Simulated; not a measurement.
# Rb2HfICl5 (vacancy-ordered double perovskite-derived) (I4mm): converging the G0W0 gap

How do accuracy and time trade against each other in G0W0 on Rb2HfICl5 (vacancy-ordered double perovskite-derived) (I4mm)?

Program: an electronic-structure code. Level of theory: G0W0 on PBEsol, plane waves, PAW; PAW set soft_1. Results are calculated unless marked as measured.

## 1. Starting point

Symmetry: I4mm, No. 107, tetragonal system. Conventional cell: a = 7.139 Å, b = 7.139 Å, c = 10.251 Å, α = 90.00°, β = 90.00°, γ = 90.00°. Rb has 10 Cl at 3.53 to 3.67 Å and 2 I at 3.58 Å nearest. Nearest to Hf lie 5 Cl at 2.43 Å and 1 I at 2.84 Å. Cl has 1 Hf at 2.43 Å and 4 Rb at 3.53 to 3.67 Å nearest. Nearest to I lie 1 Hf at 2.84 Å and 4 Rb at 3.58 Å. Nearest to Cl lie 1 Hf at 2.43 Å and 4 Rb at 3.57 Å. It derives from Rb2HfCl6. Farther neighbours and most contacts between anions are not listed.

The structure was relaxed with PBEsol-D3(BJ). The runs that relaxed it are not among those shown. Spin-orbit coupling is left out unless a step names it.

## 2. 332 empty bands, screening to 68 eV

Now the one-shot GW correction: screening in the RPA, then the self-energy of the levels asked for. This step takes PAW set soft_1 files.

Input file input.yaml:

```yaml
crystal:
  lattice:
    - [-3.5695507955, 3.5695507955, 5.1253855863]
    - [3.5695507955, -3.5695507955, 5.1253855863]
    - [3.5695507955, 3.5695507955, -5.1253855863]
  atoms:
    - { symbol: Rb, position: [0.7411232564, 0.2411232564, 0.5] }
    - { symbol: Rb, position: [0.2411232564, 0.7411232564, 0.5] }
    - { symbol: Hf, position: [-0.0081181097, -0.0081181097, 0.0] }
    - { symbol: Cl, position: [0.7602360957, 0.7602360957, 0.5193634575] }
    - { symbol: Cl, position: [0.7602360957, 0.2408726382, 0.0] }
    - { symbol: Cl, position: [0.2408726382, 0.7602360957, 0.0] }
    - { symbol: Cl, position: [0.2408726382, 0.2408726382, 0.4806365425] }
    - { symbol: I, position: [0.2685656026, 0.2685656026, 0.0] }
    - { symbol: Cl, position: [0.7550885266, 0.7550885266, 0.0] }
kpoints:
  mp_grid: { grid: [4, 4, 4] }
hamiltonian:
  xc: pbesol
  pseudopotentials: { kind: paw, paw: { folder: soft_1 }, xc_functional: pbe }
scf:
  occupations: { method: fixed }
gw:
  n_empty_bands: 332
  ecut_chi: 68
  qp_bands: [v3, c3]
  qp_kpoints: band_edges
  screening: { model: contour_deformation }
```

The run is started by

```console
$ dft run input.yaml --threads 3 --pin off --max-ram 92160MiB --backend cuda --events-out ev --progress --plain --runs-dir out --devices 1 --max-vram 13GiB
```

Numbers of over 12 decimals in the logs are rounded to 6 here.

Log:

```text
GPUs: using 1 of 1 available (devices: 1).
Engine: dft, x86_64-unknown-linux-gnu
Pseudopotentials: kind: paw
Pseudopotential: Rb, paw, valence charge 9, recommended cutoff 420 eV (normal), soft_1/Rb.paw
Pseudopotential: Hf, paw, valence charge 26, recommended cutoff 420 eV (normal), soft_1/Hf.paw
Pseudopotential: Cl, paw, valence charge 7, recommended cutoff 420 eV (normal), soft_1/Cl.paw
Pseudopotential: I, paw, valence charge 17, recommended cutoff 420 eV (normal), soft_1/I.paw
Functional definition: PBEsol
  exchange = pbesol_x
  correlation = pbesol_c
device memory: the entry about to start is reckoned to put 4.3 GiB on a device that reports 36.1 GiB free (of which the cap on the GPU budget leaves the run 13.0 GiB)
GPU FFT provider: cuFFT
GPU libraries: cuBLAS 13.8.2, cuFFT 12.4.0, cuSOLVER 12.3.4
Crystal: 9 atoms, lattice volume = 261.224 Å³
Basis set: ecut = 420 eV, 5061 PW (Γ)
Bands: 58, of which v1, the nominal top of the filled ones, is band 48 counted from 1 (47 counted from 0)
Symmetry: 8 space group operations
Space group: I4mm (ITA 107), of the structure as read, at distance tolerance 6.4e-5 Å
k-points: 13 of 64 (time reversal used)
Non-local potential: Rb, projectors of the file, l = 0: 3, l = 1: 2, l = 2: 2
Non-local potential: Hf, projectors of the file, l = 0: 3, l = 1: 2, l = 2: 2, l = 3: 3
Non-local potential: Cl, projectors of the file, l = 0: 2, l = 1: 2, l = 2: 1
Non-local potential: I, projectors of the file, l = 0: 2, l = 1: 2, l = 2: 2, l = 3: 1
PAW form: soft (Blöchl's): semilocal exchange-correlation on the pseudo side does not see the compensation charge
PAW frozen core: Rb, regenerated for the run's functional, and the local potential with it (the file was generated under x = pbe(κ = 0.804, μ = 0.219515), c = pbe(β = 0.066725))
PAW frozen core: Hf, regenerated for the run's functional, and the local potential with it (the file was generated under x = pbe(κ = 0.804, μ = 0.219515), c = pbe(β = 0.066725))
PAW frozen core: Cl, regenerated for the run's functional, and the local potential with it (the file was generated under x = pbe(κ = 0.804, μ = 0.219515), c = pbe(β = 0.066725))
PAW frozen core: I, regenerated for the run's functional, and the local potential with it (the file was generated under x = pbe(κ = 0.804, μ = 0.219515), c = pbe(β = 0.066725))
PAW one-centre angular grid: Rb, 110 points (default); XC on 64 Gauss nodes
PAW one-centre angular grid: Hf, 590 points (default); XC on 64 Gauss nodes
PAW one-centre angular grid: Cl, 110 points (default); XC on 64 Gauss nodes
PAW one-centre angular grid: I, 590 points (default); XC on 64 Gauss nodes
Initial density: superposition of atomic densities (chi_scale 0.1, normalization cell, long waves kept (reshape's long-wave potential 0.01 eV rms))
Initial wavefunctions: pseudopotential atomic-orbital guess
GPU buffer pool allocated for 125000 grid points (all kernels)
GPU transforms: local potential and band sums: pruned to the plane-wave sphere, on 50×50×50
Functional: x = pbesol(κ = 0.804, μ = 0.123457), c = pbesol(β = 0.046)
SCF iter   1: F=—  HF=-34799.032615 eV  |F-HF|=—  |Δ(HF+E_count)|=         —  Δρ=1.02e-1  dr2=8.38e1  ethr=3.10e-3  ⟨swp⟩=4.0  Hψ=2645  notcnv=0  defer=94
preconditioner: auto → Resta (q_TF=auto, 2.309 Å⁻¹)  ε∞=4.0  [insulator: Δε(μ)=0.185 eV  Ē_g=10.305 eV  n_scr=58 (ndim 8)  ℏωp=17.8 eV  f_vac=0.008  ε∞_Penn≈4.0]
SCF iter   2: F=—  HF=-34788.306307 eV  |F-HF|=—  |Δ(HF+E_count)|=    1.07e1  Δρ=2.77e-2  dr2=5.59e0  ethr=3.10e-3  ⟨swp⟩=5.8  Hψ=2134  notcnv=0  defer=87
SCF iter   3: F=—  HF=-34786.110707 eV  |F-HF|=—  |Δ(HF+E_count)|=    2.20e0  Δρ=1.58e-2  dr2=1.27e0  ethr=3.10e-3  ⟨swp⟩=3.7  Hψ=1615  notcnv=0  defer=89
SCF iter   4: F=—  HF=-34785.828637 eV  |F-HF|=—  |Δ(HF+E_count)|=   2.82e-1  Δρ=7.82e-3  dr2=4.02e-1  ethr=1.32e-3  ⟨swp⟩=2.9  Hψ=1567  notcnv=0  defer=99
SCF iter   5: F=—  HF=-34785.706761 eV  |F-HF|=—  |Δ(HF+E_count)|=   1.22e-1  Δρ=2.71e-3  dr2=4.61e-2  ethr=4.19e-4  ⟨swp⟩=3.2  Hψ=1607  notcnv=0  defer=96
SCF iter   6: F=—  HF=-34785.696669 eV  |F-HF|=—  |Δ(HF+E_count)|=   1.01e-2  Δρ=7.25e-4  dr2=3.19e-3  ethr=4.80e-5  ⟨swp⟩=3.0  Hψ=1162  notcnv=0  defer=102
SCF iter   7: F=—  HF=-34785.697297 eV  |F-HF|=—  |Δ(HF+E_count)|=   6.28e-4  Δρ=2.45e-4  dr2=4.16e-4  ethr=3.32e-6  ⟨swp⟩=2.0  Hψ=1030  notcnv=0  defer=102
SCF iter   8: F=—  HF=-34785.697398 eV  |F-HF|=—  |Δ(HF+E_count)|=   1.01e-4  Δρ=1.16e-4  dr2=9.63e-5  ethr=4.33e-7  ⟨swp⟩=2.0  Hψ=1323  notcnv=0  defer=102
SCF iter   9: F=—  HF=-34785.697390 eV  |F-HF|=—  |Δ(HF+E_count)|=   7.89e-6  Δρ=3.76e-5  dr2=9.63e-6  ethr=1.00e-7  ⟨swp⟩=2.0  Hψ=1271  notcnv=0  defer=101
SCF iter  10: F=—  HF=-34785.697392 eV  |F-HF|=—  |Δ(HF+E_count)|=   2.24e-6  Δρ=7.72e-6  dr2=3.03e-7  ethr=1.00e-8  ⟨swp⟩=2.5  Hψ=1240  notcnv=0  defer=101
SCF iter  11: F=-34785.697393 eV  HF=-34785.697393 eV  |F-HF|=1.08e-9  |Δ(HF+E_count)|=   4.28e-7  Δρ=4.08e-6  dr2=8.80e-8  ethr=1.04e-10  ⟨swp⟩=17.8  Hψ=4333  notcnv=0
SCF 1 converged in 11 iterations: F = -34785.697393 eV  dr2 = 8.80e-8
  greatest PAW one-centre occupation: 0.999 electrons in one spin orbital (limit 2), on the I atom at site 7 (counted from 0), in its partial waves of l = 2
device memory: the entry about to start is reckoned to put 5.4 GiB (of the 5.5 GiB reckoned in all, the device holds 0.1 GiB already) on a device that reports 36.0 GiB free (of which the cap on the GPU budget leaves the run 12.9 GiB)
NSCF: frozen V_eff on 13 k-points
the band table was solved once the SCF had ended and its energy, with any forces and stress, was formed, with the checks that follow a solve (3504 applications of the Hamiltonian). They found nothing against the state; the energy, forces and stress were not computed again (output.eigenvalues in the input reference)
device memory: the entry about to start is reckoned to put 6.3 GiB on a device that reports 36.1 GiB free (of which the cap on the GPU budget leaves the run 13.0 GiB)
NSCF: frozen V_eff on 13 k-points
G₀W₀ screening: q 1/13
[... further progress lines ...]
device memory: the entry about to start is reckoned to put 1.3 GiB on a device that reports 35.8 GiB free (of which the cap on the GPU budget leaves the run 13.0 GiB)
NSCF: frozen V_eff on 1 k-points
device memory: the entry about to start is reckoned to put 1.3 GiB on a device that reports 35.8 GiB free (of which the cap on the GPU budget leaves the run 13.0 GiB)
NSCF: frozen V_eff on 1 k-points
SCF converged after 11 iterations
Free energy (F): -34785.697393 eV
Harris-Foulkes:  -34785.697393 eV  (|F-HF|=1.08e-9)
Internal energy: -34785.697393 eV  (E = F + TS)
E sigma→0 (E₀):  -34785.697393 eV
Fermi energy:    4.490147 eV
--- Per-component energies (eV) ---
  E_band       = -934.112052
  E_kinetic    = 1691.553546
  E_local      = -14891.451724  (includes V_loc(G=0)·N_el)
  E_nonlocal   = 723.965413
  E_hartree    = 6619.467747
  E_xc         = -1150.013287
  E_vxc        = -1203.814018  (∫ρ·V_xc dr)
  E_paw        = -20637.571929  (= ΣΔE_a)
  E_vpaw       = -493.279823  (= ΣTr[D̂ρ^β])
  E_aug_tail   = -0.001818  (compensation charges beyond the density's cutoff)
  E_ewald      = -7143.948036
  E_core_change = 2.302696  (= ΣΔE_core)
  E_smearing   = -0.000000  (= −TS)
  E_closure    = -0.000000  (closes the sum)
  Σ components = -34785.697393   (vs F -34785.697393, Δ=0.00e0)
--- Band table (eV; the first three rows and the last of 13) ---
  k-point 0: bands = [... 44 lower, 3.4109, 4.1035, 4.4901, 4.4901, 7.2990, 7.2990, 7.4586, 8.9418, ... 6 higher]
  k-point 1: bands = [... 44 lower, 3.1165, 3.9068, 3.9363, 4.4031, 7.3149, 7.6566, 7.7633, 9.7694, ... 6 higher]
  k-point 2: bands = [... 44 lower, 3.0033, 3.3187, 3.7419, 4.3275, 7.3337, 7.9988, 8.0604, 9.4671, ... 6 higher]
  k-point 12: bands = [... 44 lower, 2.9972, 3.3932, 3.5519, 3.5519, 7.4749, 8.0215, 8.0215, 9.3106, ... 6 higher]
--- G₀W₀: contour deformation, 6 samples at zero and on the imaginary axis and 2 off it, 64 q-points, 332 empty bands' worth ---
  eigenvalues of the whole cell's RPA ε∞ on this k-mesh (on a slab, of 1 + 4πα/V) = 3.1852, 3.1852, 3.3955; static W/v taken at q = 0 is 0.307333
  bands read: the sum over 380 bands ends inside a degenerate multiplet in 1 slot, whose members it reads at an even weight; the widest, k=8: bands 380 to 381 (counted from 1) at 1/2 each
  gw.qp_kpoints: band_edges: 13 of 13 stored k-points solved, in 1 pass; an edge of the gap read off the rows below is read off those points alone
    ik  band        ε_KS         Σx   Σc(E_QP)       V_xc       Z   E_QP_lin       E_QP  E_QP is
     0    46      4.1035   -19.5902     2.1564   -16.5484  0.7926     3.2069     3.2181  root
     0    47      4.4901   -18.7339     2.1107   -15.7076  0.7915     3.5613     3.5746  root
     0    48      4.4901   -18.7339     2.1107   -15.7076  0.7915     3.5613     3.5746  root
     0    49      7.2990   -10.1945    -4.0585   -15.5172  0.7959     8.5888     8.5632  root
     0    50      7.2990   -10.1945    -4.0585   -15.5172  0.7959     8.5888     8.5632  root
     0    51      7.4586   -10.1994    -4.0995   -15.6131  0.7974     8.8010     8.7728  root
     1    46      3.9068   -19.1620     2.1689   -16.0813  0.7903     2.9821     2.9950  root
     1    47      3.9363   -18.2323     2.2033   -15.0699  0.7855     2.9598     2.9773  root
     1    48      4.4031   -18.6833     2.1419   -15.6187  0.7901     3.4666     3.4805  root
     1    49      7.3149   -10.2036    -4.1091   -15.5852  0.7952     8.6137     8.5873  root
     1    50      7.6566   -10.9177    -4.1716   -16.3954  0.7882     8.9940     8.9627  root
     1    51      7.7633   -10.9431    -4.2019   -16.5045  0.7900     9.1568     9.1228  root
     2    46      3.3187   -17.0621     2.2659   -13.7768  0.7753     2.2719     2.2993  root
     2    47      3.7419   -19.3488     2.2626   -16.1538  0.7888     2.7958     2.8097  root
     2    48      4.3275   -18.6649     2.1751   -15.5599  0.7889     3.3832     3.3976  root
     2    49      7.3337   -10.2368    -4.1587   -15.6769  0.7942     8.6423     8.6151  root
     2    50      7.9988   -11.5286    -4.3443   -17.2299  0.7795     9.3948     9.3557  root
     2    51      8.0604   -11.6309    -4.3445   -17.3875  0.7820     9.5134     9.4725  root
     3    46      3.7549   -18.9426     2.2274   -15.7763  0.7879     2.8012     2.8161  root
     3    47      4.2742   -18.7792     2.1317   -15.7320  0.7904     3.3451     3.3587  root
     3    48      4.2973   -18.5183     2.1339   -15.4512  0.7894     3.3493     3.3642  root
     3    49      7.4452   -10.4176    -4.1191   -15.8181  0.7935     8.7542     8.7266  root
     3    50      7.4793   -10.5058    -4.1195   -15.9092  0.7923     8.7913     8.7631  root
     3    51      7.6121   -10.5423    -4.1588   -16.0346  0.7936     8.9765     8.9456  root
[...]
11    50      7.7586   -10.8540    -4.2450   -16.4599  0.7900     9.1537     9.1195  root
    11    51      8.0090   -11.5532    -4.3434   -17.2531  0.7793     9.4048     9.3656  root
    12    46      3.3932   -21.1410     3.0859   -16.9863  0.7713     2.3039     2.3245  root
    12    47      3.5519   -17.2915     2.1478   -14.1509  0.7806     2.5358     2.5591  root
    12    48      3.5519   -17.2915     2.1478   -14.1509  0.7806     2.5358     2.5591  root
    12    49      7.4749   -10.1615    -4.2001   -15.6890  0.7964     8.8318     8.8023  root
    12    50      8.0215   -11.5952    -4.3397   -17.2906  0.7791     9.4165     9.3772  root
    12    51      8.0215   -11.5952    -4.3397   -17.2906  0.7791     9.4165     9.3772  root
```

It took 42 s on 1 × NVIDIA H100 80GB HBM3 (shared by 6 runs) with 3 threads of AMD EPYC 7R13 (Zen 3), shared host; peak memory 1.9 GiB; 67 s of CPU time.

The column dr2 measures how far the density is from self-consistency, as an energy; F and HF (Harris–Foulkes) agree once it is small.

This step gave:

```yaml
bands_summed: 380
rpa_eps_infinity_on_this_mesh_eigenvalues: 3.185, 3.185, 3.395
plane_waves_in_the_screening_matrix: 331
q_points_in_the_mesh: 64
g0w0_gap_on_the_mesh: 4.989 eV
k_of_the_valence_top: 0, 0, 0
k_of_the_conduction_bottom: 0, 0, 0
starting_gap_on_the_mesh: 2.809 eV
z_at_the_valence_top: 0.7915
z_at_the_conduction_bottom: 0.7959
least_direct_g0w0_gap_on_the_computed_points: 4.989 eV
```

The gap on the mesh goes from 2.81 eV to 4.99 eV, a correction of +2.18 eV. Between the two edge states, bare exchange in place of the xc potential would open the gap by 8.35 eV, and correlation takes back 6.17 eV.

## 3. 1314 empty bands, screening to 170 eV

Bands and screening cutoff are moved together, since each hides the error of the other.

Edit input.yaml of step 2 so:

```diff
@@ -23,4 +23,4 @@
 gw:
-  n_empty_bands: 332
-  ecut_chi: 68
+  n_empty_bands: 1314
+  ecut_chi: 170.0
   qp_bands: [v3, c3]
```

Log:

```text
GPUs: using 1 of 1 available (devices: 1).
[...]
GPU FFT provider: cuFFT
GPU libraries: cuBLAS 13.8.2, cuFFT 12.4.0, cuSOLVER 12.3.4
Crystal: 9 atoms, lattice volume = 261.224 Å³
Basis set: ecut = 420 eV, 5061 PW (Γ)
Bands: 58, of which v1, the nominal top of the filled ones, is band 48 counted from 1 (47 counted from 0)
Symmetry: 8 space group operations
[...]
k-points: 13 of 64 (time reversal used)
[...]
GPU buffer pool allocated for 125000 grid points (all kernels)
[...]
SCF iter   1: F=—  HF=-34799.032615 eV  |F-HF|=—  |Δ(HF+E_count)|=         —  Δρ=1.02e-1  dr2=8.38e1  ethr=3.10e-3  ⟨swp⟩=4.0  Hψ=2645  notcnv=0  defer=94
[...]
SCF iter  11: F=-34785.697393 eV  HF=-34785.697393 eV  |F-HF|=1.08e-9  |Δ(HF+E_count)|=   4.28e-7  Δρ=4.08e-6  dr2=8.80e-8  ethr=1.04e-10  ⟨swp⟩=17.8  Hψ=4333  notcnv=0
SCF 1 converged in 11 iterations: F = -34785.697393 eV  dr2 = 8.80e-8
[...]
NSCF: frozen V_eff on 13 k-points
[...]
G₀W₀ screening: q 1/13
[... further progress lines ...]
[...]
SCF converged after 11 iterations
Free energy (F): -34785.697393 eV
[...]
Internal energy: -34785.697393 eV  (E = F + TS)
E sigma→0 (E₀):  -34785.697393 eV
Fermi energy:    4.490147 eV
[...]
--- Band table (eV; the first three rows and the last of 13) ---
  k-point 0: bands = [... 44 lower, 3.4109, 4.1035, 4.4901, 4.4901, 7.2990, 7.2990, 7.4586, 8.9418, ... 6 higher]
  k-point 1: bands = [... 44 lower, 3.1165, 3.9068, 3.9363, 4.4031, 7.3149, 7.6566, 7.7633, 9.7694, ... 6 higher]
  k-point 2: bands = [... 44 lower, 3.0033, 3.3187, 3.7419, 4.3275, 7.3337, 7.9988, 8.0604, 9.4671, ... 6 higher]
  k-point 12: bands = [... 44 lower, 2.9972, 3.3932, 3.5519, 3.5519, 7.4749, 8.0215, 8.0215, 9.3106, ... 6 higher]
[...]
0    46      4.1035   -19.5902     1.7184   -16.5484  0.7873     2.7526     2.7801  root
     0    47      4.4901   -18.7339     1.6885   -15.7076  0.7871     3.1210     3.1523  root
     0    48      4.4901   -18.7339     1.6885   -15.7076  0.7871     3.1210     3.1523  root
     0    49      7.2990   -10.1945    -4.3776   -15.5172  0.7914     8.2577     8.2440  root
     0    50      7.2990   -10.1945    -4.3776   -15.5172  0.7914     8.2577     8.2440  root
     0    51      7.4586   -10.1994    -4.4228   -15.6131  0.7930     8.4647     8.4495  root
     1    46      3.9068   -19.1620     1.7526   -16.0813  0.7853     2.5487     2.5787  root
     1    47      3.9363   -18.2323     1.8198   -15.0699  0.7814     2.5554     2.5937  root
[...]
12    48      3.5519   -17.2915     1.8033   -14.1509  0.7778     2.1676     2.2145  root
    12    49      7.4749   -10.1615    -4.5216   -15.6890  0.7920     8.4969     8.4807  root
    12    50      8.0215   -11.5952    -4.7137   -17.2906  0.7734     9.0224     9.0032  root
    12    51      8.0215   -11.5952    -4.7137   -17.2906  0.7734     9.0224     9.0032  root
```

Run time: 3.3 min. Hardware: 1 × NVIDIA H100 80GB HBM3 (shared by 6 runs) with 3 threads; peak memory 6.4 GiB; 5.4 min of CPU time.

This step gave:

```yaml
bands_summed: 1362
rpa_eps_infinity_on_this_mesh_eigenvalues: 3.178, 3.178, 3.388
plane_waves_in_the_screening_matrix: 1331
q_points_in_the_mesh: 64
g0w0_gap_on_the_mesh: 5.092 eV
k_of_the_valence_top: 0, 0, 0
k_of_the_conduction_bottom: 0, 0, 0
starting_gap_on_the_mesh: 2.809 eV
z_at_the_valence_top: 0.7871
z_at_the_conduction_bottom: 0.7914
least_direct_g0w0_gap_on_the_computed_points: 5.092 eV
```

Against the run with 4×4×4 mesh, 332 empty bands, screening to 68 eV, PAW set soft_1 files, the gap moves by +0.10 eV.

## 4. The runs together

Times are wall times on 1 × NVIDIA H100 80GB HBM3 (shared by 6 runs) with 3 threads of AMD EPYC 7R13 (Zen 3), shared host, good to a factor of about two.

```csv
mesh,files,frequency,bands summed,cutoff (eV),start (eV),G0W0 (eV),time,host memory (GiB)
4×4×4,PAW set soft_1,contour deformation,380,68,2.809,4.989,42 s,1.9
4×4×4,PAW set soft_1,contour deformation,1362,170,2.809,5.092,3.3 min,6.4
```

The parts of the quasiparticle energy at the two band edges (eV; QP = start + Σx + Σc − Vxc):

| run | edge | start | Σx | Σc | Vxc | Z | QP |
| --- | --- | --- | --- | --- | --- | --- | --- |
| 380 bands | valence top | 4.49 | -18.73 | 2.11 | -15.71 | 0.79 | 3.57 |
| 380 bands | conduction bottom | 7.30 | -10.19 | -4.06 | -15.52 | 0.80 | 8.56 |
| 1362 bands | valence top | 4.49 | -18.73 | 1.69 | -15.71 | 0.79 | 3.15 |
| 1362 bands | conduction bottom | 7.30 | -10.19 | -4.38 | -15.52 | 0.79 | 8.24 |

## 5. Summary of results

| Item | Value |
| --- | --- |
| 380 bands, 68 eV | 4.989 eV |
| 1362 bands, 170 eV | 5.092 eV |
| estimated limit in bands and cutoff | 5.13 eV |
| mesh and start | 4×4×4, PBEsol |

What this shows: A line in one over the bands through the two rungs gives 5.13 eV, +0.04 eV from the top rung; with two points alone it is an unchecked estimate. The rungs stand 0.14 eV (380 bands) and 0.04 eV (1362 bands) from it. From 380 to 1362 bands the gap moves by +0.10 eV while the time grows 4.6-fold. Σc changes by −0.42 eV at the valence top and −0.32 eV at the conduction bottom, so the levels themselves move more than the gap between them. The many-body steps are scalar-relativistic: spin-orbit coupling is not in them.

[Paths, hosts, dates, memory and timing lines, banners, echoed tables and standing remarks are left out of the program output.]

[Logs are printed without paths, hosts, clocks, repeated set-up lines and the standing remarks that a program may print on its own settings, such as how far it seeks lower states.]

[Runs of the session that timed out or met a known fault of the program may be left out.]

[Cells called generated may have been cut or substituted from an entry of the Crystallography Open Database or the Materials Project.]

[Hosts, paths, dates, database ids (printed as entryN), source tags and the programs' standing remarks are cut or masked in the printed files.]
